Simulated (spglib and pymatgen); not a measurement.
Na2CdH4(SO5)2: one structure

```cif
data_H8Cd2Na4O20S4
_chemical_formula_sum 'Na4 Cd2 H8 S4 O20'
_space_group_name_H-M_alt 'P21/c'
_space_group_IT_number 14
_space_group_name_Hall '-P 2ybc'
_cell_length_a 5.97152
_cell_length_b 13.20659
_cell_length_c 5.64887
_cell_angle_alpha 90.000
_cell_angle_beta 106.003
_cell_angle_gamma 90.000
loop_
_space_group_symop_operation_xyz
  'x, y, z'
  '-x, -y, -z'
  '-x, y+1/2, -z+1/2'
  'x, -y+1/2, z+1/2'
loop_
_atom_site_label
_atom_site_type_symbol
_atom_site_symmetry_multiplicity
_atom_site_Wyckoff_symbol
_atom_site_fract_x
_atom_site_fract_y
_atom_site_fract_z
_atom_site_occupancy
Na1 Na 4 e 0.42100 0.38250 0.23620 1
Cd1 Cd 2 a 0.00000 0.00000 0.00000 1
H1 H 4 e 0.09470 0.29010 0.48230 1
H2 H 4 e 0.31410 0.15960 0.17550 1
S1 S 4 e 0.23810 0.61840 0.08130 1
O1 O 4 e 0.00650 0.66720 0.02540 1
O2 O 4 e 0.71270 0.06130 0.17820 1
O3 O 4 e 0.75360 0.45730 0.11650 1
O4 O 4 e 0.57140 0.19270 0.40410 1
O5 O 4 e 0.19720 0.14870 0.01390 1
```

Task: Which lines does a powder of this crystal give with Co Kα radiation (λ = 1.79026 Å)?

Result: Simulated powder pattern, Co Kα, λ = 1.79026 Å (kinematic, ideal powder, no thermal factors, no anomalous dispersion; the 30 strongest lines at most, above 1 %, up to 2θ = 90°):

| 2θ (°) | d (Å) | I/Imax (%) | hkl |
|---|---|---|---|
| 15.58 | 6.603 | 100 | (020) |
| 17.94 | 5.740 | 37 | (100) |
| 19.58 | 5.264 | 13 | (110) |
| 20.53 | 5.022 | 17 | (011) |
| 23.63 | 4.372 | 19 | (-1 1 1) |
| 23.85 | 4.332 | 58 | (120) |
| 27.30 | 3.793 | 21 | (-1 2 1) |
| 29.70 | 3.493 | 17 | (130) |
| 30.35 | 3.420 | 78 | (031) |
| 30.74 | 3.377 | 69 | (111) |
| 32.58 | 3.191 | 56 | (-1 3 1) |
| 33.70 | 3.088 | 40 | (121) |
| 36.45 | 2.862 | 28 | (140) |
| 37.00 | 2.821 | 52 | (-2 1 1)+(041) |
| 37.75 | 2.767 | 40 | (-1 0 2) |
| 38.50 | 2.715 | 20 | (002) |
| 43.52 | 2.414 | 21 | (-2 3 1) |
| 44.28 | 2.375 | 14 | (051) |
| 45.92 | 2.295 | 30 | (-1 5 1) |
| 47.37 | 2.228 | 13 | (102) |
| 48.34 | 2.186 | 13 | (-2 2 2) |
| 48.82 | 2.166 | 16 | (240) |
| 50.17 | 2.111 | 18 | (122) |
| 51.64 | 2.055 | 15 | (160) |
| 52.29 | 2.032 | 22 | (231) |
| 56.33 | 1.896 | 15 | (-2 4 2) |
| 59.32 | 1.809 | 14 | (-3 3 1) |
| 62.32 | 1.730 | 14 | (-1 3 3) |
| 63.14 | 1.710 | 12 | (062) |
| 68.41 | 1.592 | 13 | (-3 4 2)+(113) |

Structure: Materials Project mp-698056, relaxed with DFT. Analysis: spglib and pymatgen, 0.01 Å.
